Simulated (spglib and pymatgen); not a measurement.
Space group P4₁32 (No. 213); a = 6.564 Å, b = 6.564 Å, c = 6.564 Å, α = 90.00°, β = 90.00°, γ = 90.00°

```json
[
 {"atom": "Sr", "site": "4a", "symmetry": ".32", "x": "0.3750", "y": "0.3750", "z": "0.3750"},
 {"atom": "Si", "site": "8c", "symmetry": ".3.", "x": "0.0779", "y": "0.0779", "z": "0.0779"}
]
```

**Question.** What layers does a cut along (111) meet, and what is the surface unit cell?

**Answer.** Surface mesh 9.283 Å × 9.283 Å, angle 120.0°, area 74.63 Å². The stacking repeats (up to a lateral shift) every 3.790 Å. Layers (atoms within 0.1 Å grouped), per mesh:

```csv
layer,height (Å),atoms,gap to next (Å)
1,0.00,Sr3,1.13
2,1.13,Si3,0.36
3,1.48,Si,0.41
4,1.89,Sr,0.41
5,2.31,Si,0.36
6,2.66,Si3,1.13
```

Structure: Materials Project mp-14172, relaxed with DFT. Worked out with spglib and pymatgen to 0.01 Å.
